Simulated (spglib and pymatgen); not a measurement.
Simulated powder pattern, Cu Kα, λ = 1.54184 Å (kinematic, ideal powder, no thermal factors, no anomalous dispersion; the 14 strongest lines at most, above 1 %, up to 2θ = 90°):

| 2θ (°) | I/Imax (%) |
|---|---|
| 27.27 | 30 |
| 27.30 | 60 |
| 34.55 | 43 |
| 35.39 | 40 |
| 35.42 | 100 |
| 40.77 | 24 |
| 42.27 | 53 |
| 42.34 | 38 |
| 51.09 | 11 |
| 56.33 | 21 |
| 60.23 | 15 |
| 68.44 | 23 |
| 72.94 | 12 |
| 76.45 | 15 |

Q: Pick the candidate that matches the pattern.
A. Eu(SiPt)2, I4/mmm (No. 139), a = b = 4.2396 Å, c = 9.9676 Å, α = β = γ = 90.00°
B. HoSiPt2, Pnma (No. 62), a = 7.2631 Å, b = 6.9192 Å, c = 5.4912 Å, α = β = γ = 90.00°
C. HoSiPt, Pnma (No. 62), a = 6.9569 Å, b = 4.2699 Å, c = 7.4107 Å, α = β = γ = 90.00°
D. Ho(SiPt)2, P4/nmm, origin choice 1 (No. 129), a = b = 4.1415 Å, c = 9.9130 Å, α = β = γ = 90.00°

A: C, HoSiPt, Pnma (No. 62), a = 6.9569 Å, b = 4.2699 Å, c = 7.4107 Å, α = β = γ = 90.00°

Other candidates: Eu(SiPt)2, DFT-relaxed, Materials Project mp-1076931; Ho(SiPt)2, DFT-relaxed, Materials Project mp-16377; HoSiPt2, DFT-relaxed, Materials Project mp-1190095.

Structure: Materials Project mp-1102935, relaxed with DFT. Analysis: spglib and pymatgen, 0.01 Å.
